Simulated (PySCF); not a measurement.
Isomers of CH5B3. All species are isolated molecules in the gas phase. One relaxed conformer stands for each flexible species; it need not be the lowest. Strings in code marks are SMILES.

The T1 excitation (TDA) from two functionals at the same geometries (CAM-B3LYP-D3(BJ)/def2-TZVP), both in PySCF: PBE-D3(BJ)/def2-TZVP and CAM-B3LYP-D3(BJ)/def2-TZVP. Excitations are Tamm–Dancoff values on a coarser integration grid. The basis has no diffuse functions, so Rydberg states are missing or too high.

| species | PBE-D3(BJ)/def2-TZVP (eV) |
|---|---|
| `CBB=B` | 1.94 |
| `BB1BC1` | 2.85 |
| `BBB=C` | 2.38 |

Task: What does CAM-B3LYP-D3(BJ)/def2-TZVP give for each?

Result: 
- `CBB=B`: 2.16
- `BB1BC1`: 3.07
- `BBB=C`: 2.59
Over these rows, drawn at random from the members with no instability flagged (it was tested for open shells, ions and some series alone), PBE minus CAM-B3LYP-D3(BJ): mean -0.21 eV, from -0.22 eV to -0.21 eV.
